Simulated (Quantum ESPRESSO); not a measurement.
## Co5Ru3: parallel moments in the primitive cell: run 1 (ferro +++++)

Quantum ESPRESSO 7.5; PBE; plane waves with GBRV 1.5 PBE potentials, no spin-orbit coupling.

The signs are those of the starting moments on the seeded atoms, the atoms that are given a moment.

Input file pw.in:

```
&CONTROL
  calculation = 'scf'
  prefix = 'pwscf'
  outdir = './tmp'
  pseudo_dir = './pseudo'
  disk_io = 'nowf'
/
&SYSTEM
  ibrav = 0
  celldm(1) = 8
  nat = 8
  ntyp = 2
  ecutwfc = 40
  ecutrho = 280
  nbnd = 86
  occupations = 'smearing'
  smearing = 'fd'
  degauss = 0.00367493
  nspin = 2
  starting_magnetization(1) = 0
  starting_magnetization(2) = 0.1
/
&ELECTRONS
  conv_thr = 1.6d-08
  electron_maxstep = 150
  mixing_beta = 0.3
/
ATOMIC_SPECIES
Ru    101.0700 ru_pbe_v1.2.uspp.F.UPF
Co     58.9332 co_pbe_v1.2.uspp.F.UPF
CELL_PARAMETERS alat
   0.8626304489210    0.0000000000000    0.0000000000000
   0.0000000000000    0.8626304489210    0.0000000000000
   0.0000000000000    0.0000000000000    1.7252608978419
ATOMIC_POSITIONS crystal
Ru      0.0000000000    0.0000000000    0.0000000000
Co      0.5000000000    0.5000000000    0.0000000000
Co      0.5000000000    0.0000000000    0.2500000000
Ru      0.0000000000    0.5000000000    0.2500000000
Co      0.0000000000    0.0000000000    0.5000000000
Co      0.5000000000    0.5000000000    0.5000000000
Co      0.5000000000    0.0000000000    0.7500000000
Ru      0.0000000000    0.5000000000    0.7500000000
K_POINTS automatic
9 9 5 0 0 0
```

On the command line:

```console
OMP_NUM_THREADS=1 mpirun -n 4 pw.x -nk 4 -in pw.in > pw.out
```

Before running it: what should come out for the spin moment in the atom's sphere?

The site moments add up to 7.37 μB, near the cell's 7.10 μB; the space between the atoms is polarised against them. Symmetry leaves 6 kinds of site among the 8 atoms, and equivalent atoms carry values of equal size.

Spin density in the ac plane at fractional y = 0.000, with atoms of Ru and Co within 0.2 Å of it.

Valence density in the ac plane at fractional y = 0.000, with atoms of Ru and Co within 0.2 Å of it. It is the smooth field of the valence electrons, not physical close to the nuclei.

Spin moment in the atom's sphere by atom:

```csv
atom,spin moment in the atom's sphere (μB)
Ru1,-0.13
Co2,0.88
Co3,1.29
Ru4,0.41
Co5,1.71
Co6,1.51
Co7,1.29
Ru8,0.41
```

Numbers from this step:

| Item | Value |
| --- | --- |
| magnetization | 7.099 μB |
| absolute magnetization | 8.015 μB |
| final state | ferromagnetic |

Values in e/Å³, 24 rows by 14 columns, each cell a mean:
```
 0.0 -0.1 -0.1  0.0  0.0  0.0  0.0  0.0  0.0  0.0  0.0  0.0 -0.1  0.0
 0.0 -0.1  0.0  0.0  0.0  0.0  0.0  0.0  0.0  0.0  0.0  0.0  0.0  0.0
 0.0  0.0  0.0  0.0  0.0  0.0  0.0  0.0  0.0  0.0  0.0  0.0  0.0  0.0
 0.0  0.0  0.0  0.0  0.0  0.1  0.1  0.2  0.1  0.0  0.0  0.0  0.0  0.0
 0.0  0.0  0.0  0.0  0.1  0.3  0.8  1.2  0.7  0.2  0.1  0.0  0.0  0.0
 0.0  0.0  0.0  0.0  0.2  0.9  2.6  3.9  2.1  0.6  0.1  0.0  0.0  0.0
 0.0  0.0  0.0  0.0  0.2  0.7  2.0  3.1  1.6  0.5  0.1  0.0  0.0  0.0
 0.0  0.0  0.0  0.0  0.0  0.2  0.5  0.6  0.4  0.1  0.0  0.0  0.0  0.0
 0.0  0.0  0.0  0.0  0.0  0.0  0.1  0.1  0.1  0.0  0.0  0.0  0.0  0.0
 0.3  0.2  0.1  0.0  0.0  0.0  0.0  0.0  0.0  0.0  0.0  0.0  0.1  0.2
 1.7  1.0  0.3  0.1  0.0  0.0  0.0  0.0  0.0  0.0  0.0  0.1  0.5  1.2
 5.2  2.7  0.6  0.1  0.0  0.0  0.0  0.0  0.0  0.0  0.0  0.2  1.1  3.4
 4.1  2.2  0.5  0.1  0.0  0.0  0.0  0.0  0.0  0.0  0.0  0.2  0.9  2.7
 1.0  0.6  0.2  0.0  0.0  0.0  0.0  0.0  0.0  0.0  0.0  0.1  0.3  0.7
 0.1  0.1  0.0  0.0  0.0  0.0  0.0  0.0  0.0  0.0  0.0  0.0  0.1  0.1
 0.0  0.0  0.0  0.0  0.0  0.1  0.1  0.2  0.1  0.0  0.0  0.0  0.0  0.0
 0.0  0.0  0.0  0.0  0.1  0.3  0.8  1.2  0.7  0.2  0.0  0.0  0.0  0.0
 0.0  0.0  0.0  0.0  0.2  0.9  2.6  3.9  2.1  0.6  0.1  0.0  0.0  0.0
 0.0  0.0  0.0  0.0  0.2  0.7  2.0  3.1  1.6  0.5  0.1  0.0  0.0  0.0
 0.0  0.0  0.0  0.0  0.1  0.2  0.5  0.6  0.4  0.1  0.0  0.0  0.0  0.0
 0.0  0.0  0.0  0.0  0.0  0.0  0.1  0.1  0.1  0.0  0.0  0.0  0.0  0.0
 0.0  0.0  0.0  0.0  0.0  0.0  0.0  0.0  0.0  0.0  0.0  0.0  0.0  0.0
 0.0 -0.1  0.0  0.0  0.0  0.0  0.0  0.0  0.0  0.0  0.0  0.0 -0.1 -0.1
 0.0  0.0  0.0  0.0  0.0  0.0  0.0  0.0  0.0  0.0  0.0  0.0 -0.1  0.0
```
Columns run along a (3.7 Å), rows up along c (7.3 Å). Atoms in or near the plane, at fractional coordinates: Ru at (0.00, 0.00), Co at (0.50, 0.25), Co at (0.00, 0.50), Co at (0.50, 0.75).

Ten steps, logarithmic in the rise over the least value, from '0' (-2 e/Å³) to '9' (41 e/Å³), each cell a mean:
```
56644333334566
66544333334456
44443344333444
44334444444344
33334577654333
33344799864333
33344689854333
33334566644333
43333444443333
44433333333444
76543333333457
98643333334479
98543333333468
66443333333456
44433333333344
33334444443333
33334577654333
33344799864333
33344689854333
33334566644333
44434444444444
55443333334445
66544333334466
06644333334566
```
Columns run along a (3.7 Å), rows up along c (7.3 Å). Atoms in or near the plane, at fractional coordinates: Ru at (0.00, 0.00), Co at (0.50, 0.25), Co at (0.00, 0.50), Co at (0.50, 0.75).

Wall times in the study that this comes from, which may hold more runs than are used here (Quantum ESPRESSO's pw.x, SCF, Co5Ru3, 8 atoms, k-mesh 9×9×5, cutoff 544.2 eV), all on 4 MPI ranks of Arm Neoverse V1, shared host:

| level | wall time |
| --- | --- |
| PBE, spin-polarised | 11 min |
| PBE | 2.9 min |

[Logs and program files are shortened in this print: banners, set-up blocks, solver, clock and traceback lines can be left out without a mark of their own.]

[Logs are printed without paths, hosts, clocks, repeated set-up lines and the standing remarks that a program may print on its own settings, such as how far it seeks lower states.]

[Hosts, paths, dates, database ids (printed as entryN), source tags and the programs' standing remarks are cut or masked in the printed files.]

[Where a cell is said to come from a database of computed structures, the database is the Materials Project.]
